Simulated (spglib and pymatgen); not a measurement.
Ce$_{3}$Ir: one structure

```
Ce3Ir
1.0
    7.08027     0.00000     0.00000
    0.00000     9.80999     0.00000
    0.00000     0.00000     6.16850
Ce Ir
12 4
Direct
  0.67102   0.05699   0.34716
  0.32898   0.94301   0.65284
  0.82898   0.94301   0.84716
  0.17102   0.05699   0.15284
  0.17102   0.44301   0.15284
  0.82898   0.55699   0.84716
  0.32898   0.55699   0.65284
  0.67102   0.44301   0.34716
  0.53441   0.25000   0.85460
  0.46559   0.75000   0.14540
  0.96559   0.75000   0.35460
  0.03441   0.25000   0.64540
  0.87627   0.25000   0.08939
  0.12373   0.75000   0.91061
  0.62373   0.75000   0.58939
  0.37627   0.25000   0.41061
```

### Question
What is the symmetry of this crystal? Give space group, standard cell and sites.

### Answer
Orthorhombic, point group mmm, Pearson symbol oP16; the primitive cell holds 16 atoms. Sites, in one of the equivalent choices of origin:

Space group Pnma (No. 62); a = 7.0803 Å, b = 9.8100 Å, c = 6.1685 Å, α = 90.00°, β = 90.00°, γ = 90.00°

| atom | site | symmetry | x | y | z |
|---|---|---|---|---|---|
| Ce | 8d | 1 | 0.1710 | 0.0570 | 0.1528 |
| Ce | 4c | .m. | 0.0344 | 0.2500 | 0.6454 |
| Ir | 4c | .m. | 0.3763 | 0.2500 | 0.4106 |

Coordinates from mp-1106033 of the Materials Project (computed, not measured). Analysis: spglib and pymatgen, 0.01 Å.
